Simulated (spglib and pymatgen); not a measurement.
AlH3: cubic, a = 8.9787 Å, b = 8.9787 Å, c = 8.9787 Å, α = 90.00°, β = 90.00°, γ = 90.00°.

Q: Give the spacings of the planes (-1 1 2) and (-2 1 1) and the angle between them.

A: d(-1 1 2) = 3.666 Å, d(-2 1 1) = 3.666 Å, angle between normals 33.6°; both lie in the zone [-1 -3 1].

Q: Compute d for (2 -1 -1) and (-1 3 -1) and their interplanar angle.

A: d(2 -1 -1) = 3.666 Å, d(-1 3 -1) = 2.707 Å, angle between normals 119.5°; both lie in the zone [435].

Q: Give the spacings of the planes (-1 0 2) and (313) and the angle between them.

A: d(-1 0 2) = 4.015 Å, d(313) = 2.060 Å, angle between normals 72.1°; both lie in the zone [-2 9 -1].

Coordinates from mp-1106356 of the Materials Project (computed, not measured). Worked out with spglib and pymatgen to 0.01 Å.
